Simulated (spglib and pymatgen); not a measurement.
# TiFeO₃: one structure

Consider the following.

```xyz
10
Lattice="5.1308 0.0000 0.0000 -2.5237 4.4770 0.0000 -2.3983 -1.5294 4.7706" Properties=species:S:1:pos:R:3 pbc="T T T"
Ti     0.0699    -0.0208     2.0814
Ti     0.1388     2.9684     2.6892
Fe     2.5905     1.4793     0.3084
Fe    -2.3817     1.4684     4.4622
O     -0.5755     1.4121     3.5038
O      0.7842     1.5356     1.2668
O     -3.3128     3.1322     3.4799
O      3.5215    -0.1846     1.2907
O      1.6546    -0.1483     3.5267
O     -1.4458     3.0960     1.2439
```

**Question.** What is the symmetry of this crystal? Give space group, standard cell and sites.

**Answer.** Triclinic, point group -1, Pearson symbol aP10; the primitive cell holds 10 atoms. Sites, in one of the equivalent choices of origin:

Space group P-1 (No. 2); a = 5.131 Å, b = 5.139 Å, c = 5.554 Å, α = 91.59°, β = 115.58°, γ = 119.41°

| atom | site | symmetry | x | y | z |
|---|---|---|---|---|---|
| Ti | 2i | 1 | 0.2886 | 0.1444 | 0.4363 |
| Fe | 2i | 1 | 0.7085 | 0.3525 | 0.0646 |
| O | 2i | 1 | 0.4903 | 0.4337 | 0.2656 |
| O | 2i | 1 | 0.8380 | 0.0512 | 0.2705 |
| O | 2i | 1 | 0.2240 | 0.7806 | 0.2607 |

Coordinates from mp-1277107 of the Materials Project (computed, not measured). Analysis: spglib and pymatgen, 0.01 Å.
